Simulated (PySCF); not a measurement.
Gas-phase reaction: 2 GeCl3 + 4 HCl ⇌ 2 GeH2Cl2 + 3 Cl2

Computed with PySCF and rigid-rotor harmonic-oscillator thermochemistry at 1 bar. † marks an energy on the PBE0/def2-TZVP geometry and frequencies; other levels use their own. MP2 freezes the core. 6-31G* has spherical d functions here. Open shells (unrestricted): GeCl3 (multiplicity 2); the rest are closed-shell singlets. Ge: all electrons, no relativistic terms. GeCl3: computed as isolated molecules; such fragments, hydroxides, amides, oligomers or adducts are transient or little studied in the gas. MP2 isn't extrapolated to the basis-set limit; its ΔH°(298 K) is 505.3 kJ in def2-SVP and 462.1 kJ in def2-TZVPP. The harmonic model lacks anharmonicity and excited electronic states, which grow with temperature; levels with a mode under 35 cm⁻¹ are left out.

ΔH° and ΔS° at 298 K: HF/6-31G* 499 kJ, -146 J/K; MP2/def2-TZVPP† 462 kJ, -149 J/K; PBE/def2-SVP 451 kJ, -151 J/K; LDA/def2-TZVP† 387 kJ, -149 J/K; ωB97M-V/def2-TZVP† 420 kJ, -149 J/K.

With the heat capacities included, give log10 K (1 bar) at 800, 1200, 1400, 1600, 1800 K from HF/6-31G*, MP2/def2-TZVPP†, PBE/def2-SVP, LDA/def2-TZVP†, ωB97M-V/def2-TZVP†.


```tsv
T (K)	HF/6-31G*	MP2/def2-TZVPP†	PBE/def2-SVP	LDA/def2-TZVP†	ωB97M-V/def2-TZVP†
800	-40.6	-38.3	-37.6	-33.4	-35.5
1200	-29.7	-28.2	-27.7	-25.0	-26.4
1400	-26.6	-25.3	-24.9	-22.5	-23.8
1600	-24.3	-23.1	-22.8	-20.7	-21.8
1800	-22.4	-21.4	-21.1	-19.3	-20.2
```
